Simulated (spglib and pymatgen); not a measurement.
# LuF3 in P-3c1

Space group P-3c1 (No. 165); a = b = 6.575 Å, c = 6.761 Å, α = β = 90.00°, γ = 120.00°

```
atom  site  symmetry       x       y       z
----  ----  --------  ------  ------  ------
Lu      6f       .2.  0.3468  0.3468  0.2500
F       2a       32.  0.0000  0.0000  0.2500
F       4d       3..  0.3333  0.6667  0.1831
F      12g         1  0.3756  0.0709  0.0775
```

### Question
Expand the sites to the full conventional cell.

### Answer
24 atoms, in fractional coordinates:

```csv
atom,x,y,z
Lu,0.0000,0.3468,0.7500
Lu,0.0000,0.6532,0.2500
Lu,0.3468,0.0000,0.7500
Lu,0.3468,0.3468,0.2500
Lu,0.6532,0.0000,0.2500
Lu,0.6532,0.6532,0.7500
F,0.0000,0.0000,0.2500
F,0.0000,0.0000,0.7500
F,0.3333,0.6667,0.1831
F,0.3333,0.6667,0.6831
F,0.6667,0.3333,0.3169
F,0.6667,0.3333,0.8169
F,0.0709,0.3756,0.4225
F,0.0709,0.6953,0.9225
F,0.3047,0.3756,0.9225
F,0.3047,0.9291,0.4225
F,0.3756,0.0709,0.0775
F,0.3756,0.3047,0.5775
F,0.6244,0.6953,0.4225
F,0.6244,0.9291,0.9225
F,0.6953,0.0709,0.5775
F,0.6953,0.6244,0.0775
F,0.9291,0.3047,0.0775
F,0.9291,0.6244,0.5775
```

The structure is the DFT-relaxed one (GGA, GGA+U or r2SCAN) of Materials Project entry mp-1210818. By spglib and pymatgen, symprec 0.01 Å.
